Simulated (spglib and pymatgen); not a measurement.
Simulated powder pattern, Fe Kα, λ = 1.93735 Å (kinematic, ideal powder, no thermal factors, no anomalous dispersion; the 14 strongest lines at most, above 1 %, up to 2θ = 90°):

```tsv
2θ (°)	I/Imax (%)
26.29	42
34.86	35
38.13	88
40.04	100
50.12	92
53.08	65
55.47	54
57.47	11
64.67	41
73.60	31
77.99	43
83.07	11
86.04	10
87.25	24
```

**Question.** Which structure gives this pattern?
A. Ba(InPt)2, I4/mmm (No. 139), a = b = 4.5740 Å, c = 11.6870 Å, α = β = γ = 90.00°
B. PrInPt4, F-43m (No. 216), a = b = c = 7.6787 Å, α = β = γ = 90.00°
C. BaSn3Pt, I4mm (No. 107), a = b = 4.9337 Å, c = 11.2168 Å, α = β = γ = 90.00°
D. BaSbPt, P-6m2 (No. 187), a = b = 4.5680 Å, c = 4.9864 Å, α = β = 90.00°, γ = 120.00°

**Answer.** A, Ba(InPt)2, I4/mmm (No. 139), a = b = 4.5740 Å, c = 11.6870 Å, α = β = γ = 90.00°

Other candidates: BaSn3Pt, DFT-relaxed, Materials Project mp-30433; PrInPt4, DFT-relaxed, Materials Project mp-1077228; BaSbPt, DFT-relaxed, Materials Project mp-8606.

Coordinates from mp-1214750 of the Materials Project (computed, not measured). By spglib and pymatgen, symprec 0.01 Å.
